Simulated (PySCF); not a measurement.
Gas-phase reaction: 3 GeH2Cl2 = 2 GeH3 + 2 Cl2 + GeCl2

Energies from PySCF (xtb for GFN2), thermal terms from the rigid-rotor harmonic-oscillator model, ideal gas at 1 bar. † marks an energy on the PBE0/def2-TZVP geometry and frequencies; other levels use their own. MP2 and CCSD(T) freeze the core. 6-31G* has spherical d functions here. Open shells (unrestricted): GeH3 (multiplicity 2); the rest are closed-shell singlets. GFN2 has no spin-polarisation term. Ge: all electrons, no relativistic terms. GeH3: computed as isolated molecules; such fragments, hydroxides, amides, oligomers or adducts are transient or little studied in the gas. MP2 isn't extrapolated to the basis-set limit. CCSD(T) isn't extrapolated to the basis-set limit.

```
level              ΔH°(298 K), kJ
-----------------  --------------
CCSD(T)/def2-SVP†             941
GFN2-xTB                      819
HF/6-31G*                     ___
MP2/def2-TZVPP†               ___
PBE/def2-SVP                  890
PBE0/def2-QZVP†               899
PBE0/def2-SVP†                ___
r2SCAN/def2-TZVP†             ___
```

Problem. Fill in the missing entries.

Solution. 
- HF/6-31G*, ΔH°(298 K), kJ: 916
- MP2/def2-TZVPP†, ΔH°(298 K), kJ: 993
- PBE0/def2-SVP†, ΔH°(298 K), kJ: 946
- r2SCAN/def2-TZVP†, ΔH°(298 K), kJ: 921
